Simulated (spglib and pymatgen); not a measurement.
Simulated powder pattern, Co Kα, λ = 1.79026 Å (kinematic, ideal powder, no thermal factors, no anomalous dispersion; the 14 strongest lines at most, above 1 %, up to 2θ = 90°):

```tsv
2θ (°)	I/Imax (%)
31.76	100
37.43	4.0
39.16	5.7
45.54	30
49.89	4.3
56.59	35
60.36	1.5
66.37	17
75.46	21
79.85	1.0
84.18	5.6
```

Task: To which candidate does the pattern belong?
A. CsBrF, I4/mmm (No. 139), a = b = 4.3091 Å, c = 19.9457 Å, α = β = γ = 90.00°
B. Cs3CoF6, Fm-3m (No. 225), a = b = c = 9.2519 Å, α = β = γ = 90.00°
C. ZnCoF6, R-3, hexagonal axes (No. 148), a = b = 4.8773 Å, c = 12.9758 Å, α = β = 90.00°, γ = 120.00°
D. Cs2CaF4, I4/mmm (No. 139), a = b = 4.4985 Å, c = 14.8330 Å, α = β = γ = 90.00°

Result: B, Cs3CoF6, Fm-3m (No. 225), a = b = c = 9.2519 Å, α = β = γ = 90.00°

Other candidates: Cs2CaF4, DFT-relaxed, Materials Project mp-15157; CsBrF, DFT-relaxed, Materials Project mp-22935; ZnCoF6, DFT-relaxed, Materials Project mp-1392030.

Coordinates from mp-1206497 of the Materials Project (computed, not measured). Analysis: spglib and pymatgen, 0.01 Å.
